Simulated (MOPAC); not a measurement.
Input for MOPAC: PM7 on HMoO (SMILES [OH][Mo]), 2S+1 = 4, a spin state set in the input, which need not be the lowest.

```
PM7 1SCF PRECISE CHARGE=0 UHF MS=1.5 THREADS=1
HMoO

Mo    -0.96495530 1    -0.68378182 1    -0.83886231 1
O      0.42067034 1    -0.10573669 1     0.28505420 1
H      0.51111623 1     0.83689011 1     0.48348848 1
```

The log:

```
*******************************************************************************
 **                                                                           **
 **                              MOPAC v23.2.5                                **
 **                                                                           **
 *******************************************************************************
 ** MOPAC's Digital Object Identifier: https://doi.org/10.5281/zenodo.6511958 **
 **                                                                           **
 ** Please cite the open-source release paper for use of this MOPAC version:  **
 ** J. E. Moussa and J. J. P. Stewart (2026)                                  **
 ** MOPAC: An open-source semiempirical molecular orbital program             **
 ** J. Open Source Softw., 11(119), 8025, https://doi.org/10.21105/joss.08025 **
 *******************************************************************************

                              PM7 CALCULATION RESULTS

 *******************************************************************************
 *  PM7        - The PM7 Hamiltonian to be used
 *  UHF        - UNRESTRICTED HARTREE-FOCK CALCULATION
 *
 *
 *
 *                 CHARGE ON SYSTEM = 0
 *
 *
 *
 *  MS=        - IN MECI, MAGNETIC COMPONENT OF SPIN =  1.5
 *  PRECISE    - TIGHTER CRITERIA TO BE USED
 *  1SCF       - DO 1 SCF AND THEN STOP
 *  THREADS=1  - MULTI-THREADING NOT USED
 *  T=         - A TIME OF 172800.0 SECONDS REQUESTED
 *  DUMP=N     - RESTART FILE WRITTEN EVERY 7200.0 SECONDS REQUESTED
 *******************************************************************************
PM7 1SCF PRECISE CHARGE=0 UHF MS=1.5 THREADS=1
 HMoO

   ATOM   CHEMICAL          X               Y               Z
  NUMBER   SYMBOL      (ANGSTROMS)     (ANGSTROMS)     (ANGSTROMS)

     1      Mo         -0.96495530  *  -0.68378182  *  -0.83886231  *
     2       O          0.42067034  *  -0.10573669  *   0.28505420  *
     3       H          0.51111623  *   0.83689011  *   0.48348848  *



          CARTESIAN COORDINATES

    NO.       ATOM           X           Y           Z

     1        Mo         -0.9650     -0.6838     -0.8389
     2         O          0.4207     -0.1057      0.2851
     3         H          0.5111      0.8369      0.4835

 General Reference for PM7:
 "Optimization of Parameters for Semiempirical Methods VI: More Modifications to the
 NDDO Approximations and Re-optimization of Parameters", J. J. P. Stewart, J. Mol. Mod., 1:32, 19 (2013)
 https://link.springer.com/article/10.1007/s00894-012-1667-x

           Empirical Formula: H O Mo  =     3 atoms



      MOLECULAR POINT GROUP   :   Cs


          UHF CALCULATION, NO. OF ALPHA ELECTRONS =    8
                           NO. OF BETA  ELECTRONS =    5

 -------------------------------------------------------------------------------
 PM7 1SCF PRECISE CHARGE=0 UHF MS=1.5 THREADS=1
 HMoO



     1SCF WAS SPECIFIED, SO BFGS WAS NOT USED
     SCF FIELD WAS ACHIEVED


                              PM7 CALCULATION
                                                       MOPAC v23.2.5 Linux




          FINAL HEAT OF FORMATION =         75.41613 KCAL/MOL =     315.54111 KJ/MOL


          COSMO AREA              =         91.54 SQUARE ANGSTROMS
          COSMO VOLUME            =         79.98 CUBIC ANGSTROMS

          IONIZATION POTENTIAL    =          7.151528 EV
          ALPHA SOMO LUMO (EV)    =         -7.152  2.327
          BETA  SOMO LUMO (EV)    =         -7.484  2.851
          NO. OF ALPHA ELECTRONS  =          8
          NO. OF BETA  ELECTRONS  =          5
          MOLECULAR WEIGHT        =        112.9473         POINT GROUP:  Cs

          MOLECULAR DIMENSIONS (Angstroms)

            Atom       Atom       Distance
            H     3   Mo     1     2.49797
            O     2    H     3     0.63230
           Mo     1    H     3     0.00000


          SCF CALCULATIONS        =          1





   ATOM   CHEMICAL          X               Y               Z
  NUMBER   SYMBOL      (ANGSTROMS)     (ANGSTROMS)     (ANGSTROMS)

     1      Mo         -0.96495530  *  -0.68378182  *  -0.83886231  *
     2       O          0.42067034  *  -0.10573669  *   0.28505420  *
     3       H          0.51111623  *   0.83689011  *   0.48348848  *

                             CARTESIAN COORDINATES

   1   Mo       -0.964955300    -0.683781820    -0.838862310
   2    O        0.420670340    -0.105736690     0.285054200
   3    H        0.511116230     0.836890110     0.483488480


           Empirical Formula: H O Mo  =     3 atoms



      MOLECULAR POINT GROUP   :   Cs


          ALPHA EIGENVALUES
 -27.88438 -16.89560 -13.66847 -12.96427  -9.24297  -8.88357  -8.00079  -7.15153
   2.32696   4.15295   6.32963  87.54702  88.36576  89.28559


           BETA EIGENVALUES
 -27.31819 -16.06308 -12.15976 -12.02739  -7.48385   2.85074   3.05577   3.16485
   3.63911   5.21996   6.75806  90.13958  90.55647  91.63972


              NET ATOMIC CHARGES AND DIPOLE CONTRIBUTIONS

  ATOM NO.   TYPE          CHARGE      No. of ELECS.   s-Pop       p-Pop       d-Pop
    1         Mo           0.381662        5.6183     0.15217     0.00386     5.46231
    2          O          -0.716266        6.7163     1.76204     4.95423
    3          H           0.334604        0.6654     0.66540
 DIPOLE           X         Y         Z       TOTAL
 POINT-CHG.    -2.395     0.455    -1.741     2.996
 HYBRID        -0.274     0.102    -0.192     0.350
 SUM           -2.669     0.557    -1.934     3.343


          ATOMIC ORBITAL ELECTRON POPULATIONS

     Atom    s        px        py        pz      x^2-y^2     xz        z^2       yz        xy
    1 Mo   0.15217   0.00197   0.00050   0.00138   1.18746   0.98568   1.30164   0.94588   1.04165
    2  O   1.76204   1.77067   1.39162   1.79193
    3  H   0.66540


                    (SZ)    =    1.500000
                    (S**2)  =    4.126505


          ATOMIC ORBITAL SPIN POPULATIONS

    Atom   Total    s     px     py     pz   x^2-y^2  xz     z^2    yz     xy
         Atomic
    1 Mo  2.8211  0.020  0.000  0.000  0.000  0.694 -0.133  0.644  0.843  0.753
    2  O  0.1402  0.009  0.038  0.012  0.081
    3  H  0.0387  0.039

 **********************
 *                    *
 * JOB ENDED NORMALLY *
 *                    *
 **********************




 == MOPAC DONE ==
```

The run finished. Its determinant has ⟨S²⟩ = 4.13, a mixture of spin states.

Cost: around 0.06 core-seconds (rough).
